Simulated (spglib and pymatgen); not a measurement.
Data:

```yaml
crystal:
  lattice:
    - [5.47194, 0.00000, 0.00000]
    - [-2.73597, 4.73884, 0.00000]
    - [0.00000, 0.00000, 3.60374]
  atoms:
    - { symbol: Y, position: [0.00000, 0.00000, 0.00000] }
    - { symbol: Si, position: [0.66667, 0.33333, 0.00000] }
    - { symbol: Si, position: [0.33333, 0.66667, 0.00000] }
    - { symbol: Rh, position: [0.00000, 0.50000, 0.50000] }
    - { symbol: Rh, position: [0.50000, 0.00000, 0.50000] }
    - { symbol: Rh, position: [0.50000, 0.50000, 0.50000] }
```

**Question.** Find the space group, the conventional cell and the occupied Wyckoff positions.

**Answer.** Hexagonal, point group 6/mmm, Pearson symbol hP6; the primitive cell holds 6 atoms. Sites, in one of the equivalent choices of origin:

Space group P6/mmm (No. 191); a = 5.4719 Å, b = 5.4719 Å, c = 3.6037 Å, α = 90.00°, β = 90.00°, γ = 120.00°

```
atom  site  symmetry       x       y       z
----  ----  --------  ------  ------  ------
Y       1a     6/mmm  0.0000  0.0000  0.0000
Si      2c      -6m2  0.3333  0.6667  0.0000
Rh      3g       mmm  0.5000  0.5000  0.5000
```

Structure: Materials Project mp-30028, relaxed with DFT. Analysis: spglib and pymatgen, 0.01 Å.
